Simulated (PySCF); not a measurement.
Gas-phase reaction: HCHO (formaldehyde) + O → HCOOH

Computed with PySCF (xtb for GFN2) and rigid-rotor harmonic-oscillator thermochemistry at 1 bar. 'Table' is the NASA 1993 thermochemical table (part measured, part estimated). † marks an energy on the PBE0/def2-TZVP geometry and frequencies; other levels use their own. MP2 freezes the core. Open shells (unrestricted): O (multiplicity 3); the rest are closed-shell singlets. GFN2 has no spin-polarisation term. Spin-orbit splitting is ignored; it lowers the true energy and changes the entropy of O. MP2 isn't extrapolated to the basis-set limit.

GFN2-xTB gives ΔH°(298 K) = -880.5 kJ.

**Question.** What does MP2/def2-SVP† give, and where does the table lie?

**Answer.** MP2/def2-SVP†: -512.7 kJ. Table: -519.2 kJ.
